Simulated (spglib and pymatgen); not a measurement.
Given:

```
CELL_PARAMETERS angstrom
      5.32068     0.00000     0.00000
     -2.66034     4.60784     0.00000
      0.00000     0.00000     9.47008
ATOMIC_POSITIONS crystal
  Na 0.33333 0.66667 0.91720
  Na 0.66667 0.33333 0.08280
  Na 0.66667 0.33333 0.41720
  Na 0.33333 0.66667 0.58280
  Na 0.00000 0.00000 0.25000
  Na 0.00000 0.00000 0.75000
  Sb 0.66667 0.33333 0.75000
  Sb 0.33333 0.66667 0.25000
```

Q: Determine the space group and list the independent atoms.

A: Hexagonal, point group 6/mmm, Pearson symbol hP8; the primitive cell holds 8 atoms. Sites, in one of the equivalent choices of origin:

Space group P6₃/mmc (No. 194); a = 5.3207 Å, b = 5.3207 Å, c = 9.4701 Å, α = 90.00°, β = 90.00°, γ = 120.00°

| atom | site | symmetry | x | y | z |
|---|---|---|---|---|---|
| Na | 4f | 3m. | 0.6667 | 0.3333 | 0.0828 |
| Na | 2b | -6m2 | 0.0000 | 0.0000 | 0.2500 |
| Sb | 2c | -6m2 | 0.3333 | 0.6667 | 0.2500 |

Structure: Materials Project mp-7956, relaxed with DFT. Worked out with spglib and pymatgen to 0.01 Å.
